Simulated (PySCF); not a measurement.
Gas-phase reaction: 2 Li + Br2 = Li2Br2

Computed with PySCF and rigid-rotor harmonic-oscillator thermochemistry at 1 bar. † marks an energy on the PBE0/def2-TZVP geometry and frequencies; other levels use their own. MP2 and CCSD(T) freeze the core. Open shells (unrestricted): Li (multiplicity 2); the rest are closed-shell singlets. B3LYP is the form with VWN-RPA correlation. For Li the outer core is correlated in a valence basis, which is rough. Br: all electrons, no relativistic terms. MP2 isn't extrapolated to the basis-set limit; its ΔH°(298 K) is -828.2 kJ in def2-SVP and -821.3 kJ in def2-TZVPP. CCSD(T) isn't extrapolated to the basis-set limit; its ΔH°(298 K) is -816.3 kJ in def2-SVP and -817.7 kJ in def2-TZVPP. The harmonic model lacks anharmonicity and excited electronic states, which grow with temperature; levels with a mode under 35 cm⁻¹ are left out.

ΔH° and ΔS° at 298 K: B3LYP/def2-TZVP† -807 kJ, -207 J/K; CCSD(T)/def2-SVP† -816 kJ, -207 J/K; HF/def2-TZVP† -750 kJ, -207 J/K; M06-2X/def2-TZVP† -846 kJ, -207 J/K; MP2/def2-TZVPP† -821 kJ, -207 J/K; PBE/def2-SVP -800 kJ, -207 J/K.

Problem. With the heat capacities included, give log10 K (1 bar) at 800, 1400, 1600, 1800, 2000 K from B3LYP/def2-TZVP†, CCSD(T)/def2-SVP†, HF/def2-TZVP†, M06-2X/def2-TZVP†, MP2/def2-TZVPP†, PBE/def2-SVP.

Solution. 
| T (K) | B3LYP/def2-TZVP† | CCSD(T)/def2-SVP† | HF/def2-TZVP† | M06-2X/def2-TZVP† | MP2/def2-TZVPP† | PBE/def2-SVP |
|---|---|---|---|---|---|---|
| 800 | 41.9 | 42.5 | 38.2 | 44.4 | 42.8 | 41.4 |
| 1400 | 19.3 | 19.7 | 17.2 | 20.8 | 19.9 | 19.0 |
| 1600 | 15.6 | 15.9 | 13.7 | 16.8 | 16.0 | 15.3 |
| 1800 | 12.7 | 12.9 | 11.0 | 13.8 | 13.1 | 12.4 |
| 2000 | 10.3 | 10.6 | 8.8 | 11.3 | 10.7 | 10.1 |
